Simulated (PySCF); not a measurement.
Gas-phase reaction: Si(CH3)4 + (CH3)2Si = 2 CH3SiH2 + 2 C2H4

Energies from PySCF (xtb for GFN2), thermal terms from the rigid-rotor harmonic-oscillator model, ideal gas at 1 bar. † marks an energy on the PBE0/def2-TZVP geometry and frequencies; other levels use their own. 6-31G* has spherical d functions here. Open shells (unrestricted): CH3SiH2 (multiplicity 2); the rest are closed-shell singlets. GFN2 has no spin-polarisation term. B3LYP is the form with VWN-RPA correlation. No R ln 2 is added for the mirror-image form of (CH3)2Si. (CH3)2Si, CH3SiH2: computed as isolated molecules; such fragments, hydroxides, amides, oligomers or adducts are transient or little studied in the gas. The harmonic model lacks anharmonicity and excited electronic states, which grow with temperature; levels with a mode under 35 cm⁻¹ are left out. Internal rotation in Si(CH3)4, (CH3)2Si, CH3SiH2 is treated as a harmonic vibration of one conformer, which makes the entropy rough.

ΔH° and ΔS° at 298 K: B3LYP/6-31G* 412 kJ, 317 J/K; GFN2-xTB 348 kJ, 300 J/K; HF/def2-TZVP† 307 kJ, 320 J/K; PBE/def2-SVP 429 kJ, 319 J/K; ωB97M-V/def2-TZVP† 482 kJ, 320 J/K.

Question: With the heat capacities included, give log10 K (1 bar) at 500, 800, 1200, 1400, 2000 K from B3LYP/6-31G*, GFN2-xTB, HF/def2-TZVP†, PBE/def2-SVP, ωB97M-V/def2-TZVP†.

Answer: 
| T (K) | B3LYP/6-31G* | GFN2-xTB | HF/def2-TZVP† | PBE/def2-SVP | ωB97M-V/def2-TZVP† |
|---|---|---|---|---|---|
| 500 | -26.6 | -20.8 | -15.5 | -28.3 | -33.8 |
| 800 | -10.7 | -7.3 | -3.8 | -11.8 | -15.2 |
| 1200 | -2.1 | 0.1 | 2.5 | -2.8 | -5.1 |
| 1400 | 0.3 | 2.1 | 4.3 | -0.3 | -2.2 |
| 2000 | 4.6 | 5.7 | 7.3 | 4.1 | 2.8 |
